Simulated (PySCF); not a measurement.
A run for PySCF: R-B3LYP/6-311+G** on C4H10O (SMILES CCCCO).

```python
from pyscf import gto, scf, dft, mp
from pyscf.data.elements import chemcore

mol = gto.M(
    atom='''
    C     2.06374069    0.15397596   -0.44934981
    C     0.66956810    0.56820539    0.01144713
    C    -0.29236920   -0.61121994    0.12929526
    C    -1.70394841   -0.21378031    0.53874919
    O    -2.33807683    0.65539089   -0.39723837
    H     2.51363402   -0.56204843    0.24310414
    H     2.73239985    1.01379272   -0.51926094
    H     2.02786220   -0.31919888   -1.43390999
    H     0.73637150    1.06933631    0.98272465
    H     0.25027386    1.30172954   -0.68067360
    H    -0.33591811   -1.14887254   -0.82666698
    H     0.08947406   -1.33075614    0.86251730
    H    -1.68092471    0.34396316    1.47723379
    H    -2.31394840   -1.11043906    0.70350514
    H    -2.41813865    0.18992133   -1.23698845
    ''',
    basis='6-311+g**',
    charge=0, spin=0, verbose=3, max_memory=1800)
mf = dft.RKS(mol, xc='b3lyp')
mf.conv_tol = 1e-8
mf.max_cycle = 100
mf.kernel()
if not mf.converged:
    mf = mf.newton().run(mf.mo_coeff, mf.mo_occ)
```

Program output:

```
converged SCF energy = -233.743301661287
```

The run converged.

Cost: about 18 core-seconds (a rough figure).
